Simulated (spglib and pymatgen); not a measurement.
Space group P-1 (No. 2); a = 7.2768 Å, b = 7.9231 Å, c = 8.2832 Å, α = 89.99°, β = 79.33°, γ = 67.80°

```tsv
atom	site	symmetry	x	y	z
Re	2i	1	0.2324	0.3026	0.6977
S	2i	1	0.0899	0.2654	0.1239
S	2i	1	0.6592	0.3492	0.2203
Cl	2i	1	0.0001	0.1844	0.6846
O	2i	1	0.4478	0.1105	0.6486
O	2i	1	0.2220	0.4076	0.5178
O	2i	1	0.1655	0.1439	0.2443
O	2i	1	0.2149	0.2149	0.9566
O	2i	1	0.0309	0.4629	0.1709
O	2i	1	0.8788	0.2501	0.0900
O	2i	1	0.5196	0.3171	0.1372
O	2i	1	0.6849	0.2911	0.3810
O	2i	1	0.6291	0.5547	0.2108
```

Primitive lattice vectors (Å):
```
 7.2768   0.0000   0.0000
 2.9933   7.3359   0.0000
 1.5337  -0.6237   8.1160
```

Compute the reciprocal basis b1, b2, b3 (a_i·b_j = 2π δ_ij).

rows in 1/Å:
```
 0.8635  -0.3523  -0.1902
 0.0000   0.8565   0.0658
 0.0000   0.0000   0.7742
```

Zone volume 0.5725 Å⁻³.

How many irreducible k-points remain of a Γ-centred 7×6×6 mesh, with time reversal?

128 of 252.

The structure is the DFT-relaxed one (GGA, GGA+U or r2SCAN) of Materials Project entry mp-1193300. By spglib and pymatgen, symprec 0.01 Å.
